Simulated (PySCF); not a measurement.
Gas-phase reaction: SiF3 + Si2H5 = 2 SiH2F + SiHF

Energies from PySCF, thermal terms from the rigid-rotor harmonic-oscillator model, ideal gas at 1 bar. † marks an energy on the PBE0/def2-TZVP geometry and frequencies; other levels use their own. 6-31G* has spherical d functions here. Open shells (unrestricted): SiF3 (multiplicity 2), Si2H5 (multiplicity 2), SiH2F (multiplicity 2); the rest are closed-shell singlets. B3LYP is the form with VWN-RPA correlation. Si2H5, SiH2F, SiHF: computed as isolated molecules; such fragments, hydroxides, amides, oligomers or adducts are transient or little studied in the gas.

PBE0/def2-SVP† gives ΔH°(298 K) = 263 kJ.

Task: What do B3LYP/6-31G*, M06-2X/def2-TZVP†, PBE0/def2-QZVP† give?

Result: B3LYP/6-31G*: 242 kJ; M06-2X/def2-TZVP†: 249 kJ; PBE0/def2-QZVP†: 262 kJ. For scale, ΔH°(298 K) is 263 kJ at this level, 238 kJ at ωB97M-V/def2-TZVP†, and runs from 96 to 288 kJ over the 20 levels computed.
